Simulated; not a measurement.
# Bethe-Salpeter calculation for NaZnCl3 (cubic perovskite) (Pm-3m)

Aim: the lowest excitons of NaZnCl3 (cubic perovskite) (Pm-3m), their binding, and the absorption edge.

Calculated with an electronic-structure code; G0W0 and the Bethe-Salpeter equation on PBEsol, plane waves, PAW.

## (1) The starting structure

It takes space group Pm-3m (No. 221, cubic). Conventional cell: a = 4.774 Å, b = 4.774 Å, c = 4.774 Å, α = 90.00°, β = 90.00°, γ = 90.00°. Nearest to Na lie 12 Cl at 3.38 Å. Nearest to Zn lie 6 Cl at 2.39 Å. Nearest to Cl lie 2 Zn at 2.39 Å and 4 Na at 3.38 Å. It derives from NaCdCl3. Farther neighbours and most contacts between anions are not listed.

Structure file:

```cif
data_structure
_symmetry_space_group_name_H-M 'Pm-3m'
_symmetry_Int_Tables_number 221
_cell_length_a 4.7743
_cell_length_b 4.7743
_cell_length_c 4.7743
_cell_angle_alpha 90.000
_cell_angle_beta 90.000
_cell_angle_gamma 90.000
_cell_volume 108.82
loop_
_atom_site_label
_atom_site_type_symbol
_atom_site_symmetry_multiplicity
_atom_site_Wyckoff_symbol
_atom_site_fract_x
_atom_site_fract_y
_atom_site_fract_z
_atom_site_occupancy
Na1 Na 1 a 0.00000 0.00000 0.00000 1
Zn1 Zn 1 b 0.50000 0.50000 0.50000 1
Cl1 Cl 3 c 0.50000 0.50000 0.00000 1
```

The structure was relaxed with PBEsol-D3(BJ). The runs that relaxed it are not among those shown. The default PAW set here is soft_2. Its files were made with PBE.

## (2) G0W0 for the gap opening

G0W0 replaces the xc potential by the self-energy, built once from these orbitals. Only a window of levels is corrected, while the sums run over the empty bands that the input names.

This step: G0W0 on PBEsol, plane waves, PAW.

input.yaml reads:

```yaml
crystal:
  lattice:
    - [4.7742725669, 0.0, 0.0]
    - [0.0, 4.7742725669, 0.0]
    - [0.0, 0.0, 4.7742725669]
  atoms:
    - { symbol: Na, position: [0.0, 0.0, 0.0] }
    - { symbol: Zn, position: [0.5, 0.5, 0.5] }
    - { symbol: Cl, position: [0.5, 0.5, 0.0] }
    - { symbol: Cl, position: [0.5, 0.0, 0.5] }
    - { symbol: Cl, position: [0.0, 0.5, 0.5] }
kpoints:
  mp_grid: { grid: [4, 4, 4] }
hamiltonian:
  xc: pbesol
scf:
  occupations: { method: fixed }
gw:
  n_empty_bands: 324
  ecut_chi: 120.0
  qp_bands: [v2, c2]
  qp_kpoints: band_edges
  screening: { model: contour_deformation }
```

Launch:

```sh
$ dft run input.yaml --threads 4 --pin off --max-ram 17510MiB --backend cpu --events-out ev --progress --plain --runs-dir out
```

Numbers of over 12 decimals in the logs are rounded to 6 here.

Output:

```text
Engine: dft, aarch64-unknown-linux-gnu
Pseudopotentials: kind: paw
Pseudopotential: Na, paw, valence charge 9, recommended cutoff 420 eV (normal), Na.paw
Pseudopotential: Zn, paw, valence charge 12, recommended cutoff 420 eV (normal), Zn.paw
Pseudopotential: Cl, paw, valence charge 7, recommended cutoff 420 eV (normal), Cl.paw
Functional definition: PBEsol
  exchange = pbesol_x
  correlation = pbesol_c
Crystal: 5 atoms, lattice volume = 108.823 Å³
Basis set: ecut = 420 eV, 2103 PW (Γ)
Bands: 26, of which v1, the nominal top of the filled ones, is band 21 counted from 1 (20 counted from 0)
Symmetry: 48 space group operations
Space group: Pm-3m (ITA 221), of the structure as read, at distance tolerance 4.8e-5 Å
k-points: 10 of 64
Non-local potential: Na, projectors of the file, l = 0: 3, l = 1: 2, l = 2: 1
Non-local potential: Zn, projectors of the file, l = 0: 2, l = 1: 2, l = 2: 3, l = 3: 1
Non-local potential: Cl, projectors of the file, l = 0: 2, l = 1: 2, l = 2: 2
PAW form: soft (Blöchl's): semilocal exchange-correlation on the pseudo side does not see the compensation charge
PAW frozen core: Na, regenerated for the run's functional, and the local potential with it (the file was generated under x = pbe(κ = 0.804, μ = 0.219515), c = pbe(β = 0.066725))
PAW frozen core: Zn, regenerated for the run's functional, and the local potential with it (the file was generated under x = pbe(κ = 0.804, μ = 0.219515), c = pbe(β = 0.066725))
PAW frozen core: Cl, regenerated for the run's functional, and the local potential with it (the file was generated under x = pbe(κ = 0.804, μ = 0.219515), c = pbe(β = 0.066725))
[...]
gw.qp_kpoints: band_edges: 7 of 10 stored k-points solved, in 1 pass; an edge of the gap read off the rows below is read off those points alone
    valence top: of the k-points left out ik 4 came nearest to being solved in a further pass, in band 21 (counted from 1, as in the quasiparticle table): it holds the edge there only if its correction is more favourable than any solved in that band by at least 0.506 eV; those differ by 0.109 eV
    conduction bottom: of the k-points left out ik 1 came nearest to being solved in a further pass, in band 22 (counted from 1, as in the quasiparticle table): it holds the edge there only if its correction is more favourable than any solved in that band by at least 1.090 eV; those differ by 0.317 eV
    ik  band        ε_KS         Σx   Σc(E_QP)       V_xc       Z   E_QP_lin       E_QP  E_QP is
     0    20      2.2902   -20.9920     2.8293   -16.8858  0.7690     0.9826     1.0132  root
     0    21      2.2902   -20.9920     2.8293   -16.8858  0.7690     0.9826     1.0132  root
     0    22      4.6378   -10.0600    -3.6784   -14.6602  0.8135     5.5680     5.5596  root
     0    23      7.1341    -4.3635    -3.3706    -8.3489  0.8437     7.7532     7.7490  root
     3    20      2.1195   -21.6459     3.0959   -17.1921  0.7656     0.7240     0.7617  root
     3    21      2.5619   -22.4230     2.9698   -18.1573  0.7699     1.2353     1.2660  root
     3    22      6.7340    -9.9010    -3.9050   -14.7528  0.8051     7.6929     7.6808  root
     3    23      8.6068    -5.7594    -3.5141    -9.9926  0.8300     9.3326     9.3260  root
[...]
9    20      3.0069   -28.0409     3.3634   -23.4306  0.7734     1.7349     1.7600  root
     9    21      3.0069   -28.0409     3.3634   -23.4306  0.7734     1.7349     1.7600  root
     9    22      7.8491    -3.3758    -3.3498    -7.4268  0.8457     8.5560     8.5503  root
     9    23      9.4190    -7.3190    -4.1448   -12.3930  0.8123    10.3594    10.3481  root
[key lines of the parts left out:]
SCF converged after 7 iterations
Free energy (F): -7945.410527 eV
Fermi energy:    3.006902 eV
```

Elapsed: 67 s, on 4 threads of Arm Neoverse V1, shared host; peak memory 1.1 GiB.

This step gave:

```
bands summed                                 : 345
RPA ε∞ on this mesh (eigenvalues)            : 3.442, 3.442, 3.442
plane waves in the screening matrix          : 341
q-points in the mesh                         : 64
G0W0 gap on the mesh                         : 3.800 eV
k of the valence top                         : -0.5, -0.5, -0.5
k of the conduction bottom                   : 0, 0, 0
starting gap on the mesh                     : 1.631 eV
Z at the valence top                         : 0.7734
Z at the conduction bottom                   : 0.8135
least direct G0W0 gap on the computed points : 4.546 eV
```

The gap on the mesh goes from 1.63 eV to 3.80 eV, a correction of +2.17 eV. Between the two edge states, bare exchange in place of the xc potential would open the gap by 9.21 eV, and correlation takes back 7.04 eV.

The least gap on the mesh changes by +2.169 eV and the levels at the start's least direct gap part by 2.199 eV; the latter is taken as a rigid shift (scissors) of the empty bands in the next step.

## (3) The Bethe-Salpeter equation

Light makes an electron and a hole together. The Bethe-Salpeter equation adds their screened attraction and their exchange, in a window of bands around the gap. The screening is rebuilt for this mesh, statically, with 176 empty bands and 150 eV, which need not match the G0W0 run that gave the shift.

This step: Bethe-Salpeter equation with static RPA screening on PBEsol, plane waves, PAW.

input.yaml, the sections that differ from step 2:

```yaml
gw:
  n_empty_bands: 176
  ecut_chi: 150
  qp_bands: [v1, c1]
  qp_kpoints: []
  bse:
    transition_bands: [v9, c2]
    qp_source: scissors
    spin: both
    broadening: 0.1
    e_max: 10
    de: 0.1
    n_excitons: 12
    scissors: 2.199
# crystal, kpoints, hamiltonian, scf: as in step 2
```

Output:

```text
[...]
Crystal: 5 atoms, lattice volume = 108.823 Å³
Basis set: ecut = 420 eV, 2103 PW (Γ)
Bands: 26, of which v1, the nominal top of the filled ones, is band 21 counted from 1 (20 counted from 0)
Symmetry: 48 space group operations
[...]
k-points: 10 of 64
[...]
SCF iter   1: F=—  HF=-7945.419611 eV  |F-HF|=—  |Δ(HF+E_count)|=         —  Δρ=4.52e-3  dr2=2.51e-2  ethr=1.77e-3  ⟨swp⟩=5.0  Hψ=1091  notcnv=0  defer=24
[...]
SCF iter   7: F=-7945.410527 eV  HF=-7945.410527 eV  |F-HF|=2.98e-8  |Δ(HF+E_count)|=   1.61e-7  Δρ=7.95e-6  dr2=6.73e-8  ethr=2.38e-10  ⟨swp⟩=7.4  Hψ=1133  notcnv=0
SCF 1 converged in 7 iterations: F = -7945.410527 eV  dr2 = 6.73e-8
[...]
NSCF: frozen V_eff on 10 k-points
G₀W₀ screening: q 1/10
[... further progress lines ...]
BSE kernel: spin channel 1/2
BSE solve: spin channel 1/2
BSE kernel: spin channel 2/2
BSE solve: spin channel 2/2
SCF converged after 7 iterations
Free energy (F): -7945.410527 eV
[...]
Internal energy: -7945.410527 eV  (E = F + TS)
E sigma→0 (E₀):  -7945.410527 eV
Fermi energy:    3.006902 eV
[...]
--- Band table (eV; the first three rows and the last of 10) ---
  k-point 0: bands = [... 17 lower, 2.0018, 2.2902, 2.2902, 2.2902, 4.6378, 7.1341, 10.9238, 10.9238, ... 1 higher]
  k-point 1: bands = [... 17 lower, 1.8674, 1.8674, 2.2113, 2.2113, 5.9487, 7.9676, 10.7167, 11.7757, ... 1 higher]
  k-point 2: bands = [... 17 lower, 1.6606, 1.7201, 2.1889, 2.1889, 7.8405, 9.2445, 9.6129, 11.8049, ... 1 higher]
  k-point 9: bands = [... 17 lower, 2.9376, 2.9376, 3.0069, 3.0069, 7.8491, 9.4190, 9.4190, 9.4190, ... 1 higher]
--- G₀W₀: static screening alone, 64 q-points, 176 empty bands' worth ---
[...]
no quasiparticle row is asked (gw.qp_kpoints: []): no self-energy is formed
--- BSE, the full Hamiltonian: transition bands 13..23 (1-based), QP source scissors Δ = 2.1990 eV, η = 0.1000 eV ---
  direct gap over the transition bands E_g = 4.5466 eV
  independent-particle ε₂ (isotropic): the first peak in photon energy that reaches 0.5 of the largest value on the photon grid stands at 6.9000 eV
  singlet: D = 1190 transitions (at most N_k N_v N_c = 64·11·4), matrices of 0.48 MB by symmetry, their asymmetry as assembled 4.87e-13
    solver: dense (1190 poles)
    ε₂ (isotropic): the first peak in photon energy that reaches 0.5 of the largest value on the photon grid stands at 7.2000 eV
    lowest excitons Ω (binding E_g − Ω): Ω1 = 3.9901 eV (0.5565 eV) Ω2 = 3.9901 eV (0.5565 eV) Ω3 = 3.9901 eV (0.5565 eV)
  triplet (exchange-off; dark — its exciton energies are the physical product): D = 1190 transitions (at most N_k N_v N_c = 64·11·4), matrices of 0.48 MB by symmetry, their asymmetry as assembled 4.87e-13
    solver: dense (1190 poles)
[...]
```

The job ended after 22 s (4 threads; peak memory 0.71 GiB).

This step gave:

| Property | Result |
| --- | --- |
| RPA ε∞ on this mesh (eigenvalues) | 3.432, 3.432, 3.432 |
| lowest singlet exciton | 3.990 eV |
| binding of the lowest state below the direct gap | 0.5565 eV |
| first strong exciton (over a fiftieth of the strongest listed) | 3.990 eV |
| direct gap of the transition levels | 4.547 eV |
| transitions in the window | 1190 |
| lowest triplet exciton | 3.967 eV |
| triplet binding | 0.5798 eV |

The binding is 0.89 times the screened Coulomb term of one mesh cell (0.62 eV), so it is not shown settled.

The lowest singlet stands at 3.990 eV, 0.556 eV under the least direct gap on its mesh.

Singlet. Lines of the exciton spectrum (strongest = 100):

```
position (eV)  lines merged                   label  weight, relative
        3.990             3        binding 0.556 eV               100
        4.270             3        binding 0.276 eV               0.0
        5.256             3  0.709 eV above the gap                90
        5.377             3  0.830 eV above the gap               0.0
```

Labels count from the least direct gap. A state built on deeper or higher bands can be bound though it lies near or above that gap.

Lorentzian half-width 0.1 eV; transition window only. Limits: finite bands, cutoff and mesh; d shell near the gap, gap tends to lie low; exciton not shown settled in the k mesh. The ε₂ by photon energy; read off at these points:

```
photon energy (eV)  BSE xx=yy=zz  no interaction, no local fields xx=yy=zz
              0.00             0                                         0
              0.30       0.00153                                    9.2e-4
              0.50       0.00258                                   0.00155
              0.80       0.00424                                   0.00253
              1.10       0.00607                                   0.00357
              1.40       0.00817                                   0.00472
              1.60       0.00980                                   0.00556
              1.90        0.0127                                   0.00700
              2.20        0.0166                                   0.00871
              2.40        0.0199                                    0.0101
              2.70        0.0272                                    0.0126
              3.00        0.0397                                    0.0161
              3.20        0.0551                                    0.0193
              3.50         0.114                                    0.0268
              3.80         0.512                                    0.0421
              4.00          2.23                                    0.0658
              4.10          1.05                                    0.0894
              4.30         0.267                                     0.228
              4.60         0.154                                      1.15
              4.90         0.247                                     0.148
              5.10         0.704                                    0.0979
              5.40         0.891                                     0.105
              5.70          1.57                                     0.225
              5.80          1.87                                     0.402
              5.90          1.36                                     0.855
              6.20          1.75                                     0.719
              6.40          2.98                                      2.04
              6.50          2.66                                      1.06
              6.80          1.06                                      2.37
              7.00          2.26                                      1.73
              7.20          6.49                                     0.596
              7.30          5.71                                     0.446
              7.60          4.10                                     0.658
              7.80          2.70                                      1.42
              8.10          2.31                                      3.16
              8.40         0.899                                      4.78
              8.60         0.698                                      4.82
              8.90          2.52                                      3.05
              9.20          1.63                                      1.00
              9.50         0.917                                      1.99
              9.70         0.698                                      2.25
             10.00         0.439                                      2.16
```

## (4) Results

```yaml
direct_gap_of_the_transition_levels: 4.547 eV
lowest_singlet_exciton: 3.990 eV (not shown settled in the k mesh)
binding_of_the_lowest_state_below_the_direct_gap: 0.556 eV (not shown settled in the k mesh)
first_strong_exciton_over_a_fiftieth_of_the_strongest_listed: 3.990 eV (not shown settled in the k mesh)
lowest_triplet_exciton: 3.967 eV (not shown settled in the k mesh)
bse_settings: 4×4×4 mesh, bands v9 to c2, scissors 2.199 eV, screening to 150 eV, broadening 0.1 eV
known_limits: not at the basis limit; d shell near the gap, gap tends to lie low
```

The lowest singlet lies at 3.990 eV, 0.556 eV below the direct gap of 4.547 eV and is bright. The lowest triplet lies 23 meV below the lowest singlet; electron-hole exchange lifts the singlet. Averaged over the axes and within the window, the tallest peak of ε₂ lies at 8.3 eV without the electron-hole interaction and at 7.2 eV with it (not always the same feature), and its height goes from 5.1 to 6.5; the share of the area under ε₂ that lies below the direct gap goes from 3 % (broadening alone) to 7 %. One cell of this mesh carries a screened Coulomb term of about 0.62 eV (Madelung constant of a cube times e² over ε∞ and the supercell's size), and the binding is 0.89 times that, so much of it may be the mesh's own, and it is not shown settled. A rigid shift treats all transitions alike. In the G0W0 table the openings from the upper filled bands to the empty bands at the same k run from +1.89 to +2.44 eV (median +2.17), where the shift is +2.20 eV, so peaks stand off by such differences. Screening is static and electronic alone, with no phonons, and the spectrum holds only transitions inside the band window. This is the ideal cubic cell; many perovskites, halides above all, are cubic only on average, and local tilts or off-centring can widen the gap. A d shell, filled or nearly so, lies near the gap. One-shot GW converges very slowly in bands there, not always from below, and on a semilocal start the gap tends to come out low; starts rich in exact exchange can overshoot instead.

[Paths, hosts, dates, memory and timing lines, banners, echoed tables and standing remarks are left out of the program output.]

[Logs are printed without paths, hosts, clocks, repeated set-up lines and the standing remarks that a program may print on its own settings, such as how far it seeks lower states.]

[Runs of the session that timed out or met a known fault of the program may be left out.]

[Cells called generated may have been cut or substituted from an entry of the Crystallography Open Database or the Materials Project.]

[Hosts, paths, dates, database ids (printed as entryN), source tags and the programs' standing remarks are cut or masked in the printed files.]
